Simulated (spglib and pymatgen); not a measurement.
# Bi(BO₂)₃ in P2₁/c

```cif
data_B12Bi4O24
_chemical_formula_sum 'B12 Bi4 O24'
_space_group_name_H-M_alt 'P21/c'
_space_group_IT_number 14
_space_group_name_Hall '-P 2ybc'
_cell_length_a 4.41383
_cell_length_b 6.70615
_cell_length_c 13.99940
_cell_angle_alpha 90.000
_cell_angle_beta 95.385
_cell_angle_gamma 90.000
loop_
_atom_site_label
_atom_site_type_symbol
_atom_site_symmetry_multiplicity
_atom_site_Wyckoff_symbol
_atom_site_fract_x
_atom_site_fract_y
_atom_site_fract_z
_atom_site_occupancy
B1 B 4 e 0.17248 0.68822 0.24706 1
B2 B 4 e 0.12272 0.41866 0.36042 1
B3 B 4 e 0.34355 0.75874 0.08666 1
Bi1 Bi 4 e 0.22594 0.30050 0.07061 1
O1 O 4 e 0.34049 0.31023 0.42770 1
O2 O 4 e 0.15871 0.93739 0.09347 1
O3 O 4 e 0.76381 0.11871 0.15976 1
O4 O 4 e 0.65722 0.13582 0.32531 1
O5 O 4 e 0.06441 0.31741 0.26735 1
O6 O 4 e 0.23645 0.63053 0.00404 1
```

### Question
Decompose the zone-centre vibrations into irreducible representations and say which are IR or Raman active.

### Answer
Point group 2/m, 40 atoms in the primitive cell, 120 modes. Γ = 30Ag + 30Bg + 30Au + 30Bu. Acoustic: Au + 2Bu. IR active: 29Au + 28Bu. Raman active: 30Ag + 30Bg. Silent: none. (Labels as in phonopy's character tables, standard setting.)

Coordinates from mp-556548 of the Materials Project (computed, not measured). Worked out with spglib and pymatgen to 0.01 Å.
